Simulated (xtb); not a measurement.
H2Al, doublet, at a GFN2-xTB geometry (such geometries of metal compounds can be far from the true shape) (the spin is typed, not shown lowest); GFN1-xTB run with xtb.

xtb was given this input:
```
$ xtb mol.xyz --gfn 1 --uhf 1 --etemp 5000 --json

# file mol.xyz
3

Al     0.09151166     0.02167577     0.06206642
H     -0.32072277    -1.44610830    -0.35174611
H     -0.86892878     1.16432324    -0.45511737
```

Question: Write the output that xtb gives for this input, abridged.

Answer: 
```
   ID    Z sym.   atoms
    1   13 Al     1
    2    1 H      2, 3

           -------------------------------------------------
          |                Calculation Setup                |
           -------------------------------------------------

           -------------------------------------------------
          |                 G F N 1 - x T B                 |
           -------------------------------------------------

          ...................................................
          :                      SETUP                      :
          :.................................................:
          :  # basis functions                  14          :
          :  # atomic orbitals                  13          :
          :  # shells                            7          :
          :  # electrons                         5          :
          :  # halogen bonds                     0          :
          :  max. iterations                   250          :
          :  Hamiltonian                  GFN1-xTB          :
          :  restarted?                      false          :
          :  GBSA solvation                  false          :
          :  PC potential                    false          :
          :  electronic temp.         5000.0000000     K    :
          :  accuracy                    1.0000000          :
          :  -> integral cutoff          0.2500000E+02      :
          :  -> integral neglect         0.1000000E-07      :
          :  -> SCF convergence          0.1000000E-05 Eh   :
          :  -> wf. convergence          0.2000000E-04 e    :
          :  Broyden damping             0.4000000          :
          :  net charge                          0          :
          :  unpaired electrons                  1          :
          ...................................................

 iter      E             dE          RMSdq      gap      omega  full diag
   1     -2.2762953 -0.227630E+01  0.325E+00    5.59       0.0  T
   2     -2.2819675 -0.567214E-02  0.139E+00    5.37       1.0  T
   3     -2.2827505 -0.782974E-03  0.300E-01    5.21       1.0  T
   4     -2.2827553 -0.486423E-05  0.169E-01    5.27       1.0  T
   5     -2.2827932 -0.379105E-04  0.209E-03    5.24      27.6  T
   6     -2.2827932 -0.411167E-08  0.141E-03    5.24      40.9  T
   7     -2.2827932 -0.236842E-08  0.210E-05    5.24    2747.3  T
   8     -2.2827932 -0.527578E-12  0.238E-07    5.24  100000.0  T

   *** convergence criteria satisfied after 8 iterations ***

         :::::::::::::::::::::::::::::::::::::::::::::::::::::
         ::                     SUMMARY                     ::
         :::::::::::::::::::::::::::::::::::::::::::::::::::::
         :: total energy              -2.275575637560 Eh    ::
         :: gradient norm              0.046993754046 Eh/a0 ::
         :: HOMO-LUMO gap              5.239412980739 eV    ::
         ::.................................................::
         :: SCC energy                -2.282793236982 Eh    ::
         :: -> electrostatic           0.005929445123 Eh    ::
         :: repulsion energy           0.007511057198 Eh    ::
         :: dispersion energy         -0.000293457776 Eh    ::
         :: halogen bond corr.         0.000000000000 Eh    ::
         :: add. restraining           0.000000000000 Eh    ::
         :: total charge              -0.000000000000 e     ::
         :::::::::::::::::::::::::::::::::::::::::::::::::::::

           -------------------------------------------------
          |                Property Printout                |
           -------------------------------------------------

    * Orbital Energies and Occupations

         #    Occupation            Energy/Eh            Energy/eV
      -------------------------------------------------------------
         1        1.9997           -0.5164126             -14.0523
         2        1.9706           -0.4409043             -11.9976
         3        1.0272           -0.3302974              -8.9878 (HOMO)
         4        0.0021           -0.1377525              -3.7484 (LUMO)
         5        0.0001           -0.0911595              -2.4806
         6        0.0001           -0.0866265              -2.3572
         7        0.0000           -0.0752288              -2.0471
         8        0.0000           -0.0752288              -2.0471
         9        0.0000           -0.0752288              -2.0471
        10        0.0000           -0.0417189              -1.1352
        11        0.0000           -0.0304955              -0.8298
        12                          0.4744473              12.9104
        13                          0.9699343              26.3933
      -------------------------------------------------------------
                  HL-Gap            0.1925449 Eh            5.2394 eV
             Fermi-level           -0.3103418 Eh           -8.4448 eV

  Mulliken/CM5 charges         n(s)   n(p)   n(d)
     1Al    0.30799  0.15905   1.613  0.963  0.117
     2H    -0.15400 -0.07952   1.154  0.000  0.000
     3H    -0.15400 -0.07952   1.154  0.000  0.000

Wiberg/Mayer (AO) data.
largest (>0.10) Wiberg bond orders for each atom

 ---------------------------------------------------------------------------
     #   Z sym  total        # sym  WBO       # sym  WBO       # sym  WBO
 ---------------------------------------------------------------------------
     1  13 Al   1.714 --     2 H    0.857     3 H    0.857
     2   1 H    0.920 --     1 Al   0.857
     3   1 H    0.920 --     1 Al   0.857
 ---------------------------------------------------------------------------

Topologies differ in total number of bonds
Writing topology from bond orders to xtbtopo.mol

 dipole moment from electron density (au)
     X       Y       Z
   0.5541   0.1313   0.3758  total (Debye):    1.734

           -------------------------------------------------
          | TOTAL ENERGY               -2.275575637560 Eh   |
          | GRADIENT NORM               0.046993754046 Eh/α |
          | HOMO-LUMO GAP               5.239412980739 eV   |
           -------------------------------------------------

normal termination of xtb
```
